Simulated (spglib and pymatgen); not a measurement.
Space group Pbca (No. 61); a = 4.846 Å, b = 6.862 Å, c = 6.004 Å, α = 90.00°, β = 90.00°, γ = 90.00°

```tsv
atom	site	symmetry	x	y	z
Ni	8c	1	0.4853	0.1021	0.1925
P	8c	1	0.3269	0.3884	0.0558
```

All Ni atoms are moved by 0.15 Å along [001], the rest is kept.

Q: What space group results, and how do the sites split?

A: Orthorhombic, point group mm2 (order 4, from 8), Pearson symbol oP16. Sites in one of the equivalent settings:

Space group Pca2₁ (No. 29); a = 6.862 Å, b = 4.846 Å, c = 6.004 Å, α = β = γ = 90.00°

```json
[
 {"atom": "Ni", "site": "4a", "symmetry": "1", "x": "0.1021", "y": "0.2353", "z": "0.1675"},
 {"atom": "Ni", "site": "4a", "symmetry": "1", "x": "0.1021", "y": "0.7353", "z": "0.2825"},
 {"atom": "P", "site": "4a", "symmetry": "1", "x": "0.3884", "y": "0.0769", "z": "0.0558"},
 {"atom": "P", "site": "4a", "symmetry": "1", "x": "0.3884", "y": "0.5769", "z": "0.4442"}
]
```

Structure: Materials Project mp-27844, relaxed with DFT. (spglib and pymatgen; tolerance 0.01 Å.)
